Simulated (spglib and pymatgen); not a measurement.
Space group Cmce (No. 64); a = 11.080 Å, b = 6.808 Å, c = 6.904 Å, α = β = γ = 90.00°

| atom | site | symmetry | x | y | z |
|---|---|---|---|---|---|
| Bi | 8d | 2.. | 0.2040 | 0.0000 | 0.0000 |
| Bi | 8f | m.. | 0.0000 | 0.1669 | 0.3330 |

**Question.** Describe the stacking of atomic layers parallel to (001) and the surface mesh of an ideal cut.

**Answer.** Surface mesh 6.502 Å × 6.502 Å, angle 116.9°, area 37.72 Å². The stacking repeats (up to a lateral shift) every 6.904 Å. Layers (atoms within 0.1 Å grouped), per mesh:

```
layer  height (Å)  atoms  gap to next (Å)
-----  ----------  -----  ---------------
1            0.00    Bi2             1.15
2            1.15     Bi             1.15
3            2.30     Bi             1.15
4            3.45    Bi2             1.15
5            4.60     Bi             1.15
6            5.75     Bi             1.15
```

Structure: Materials Project mp-1078637, relaxed with DFT. (spglib and pymatgen; tolerance 0.01 Å.)
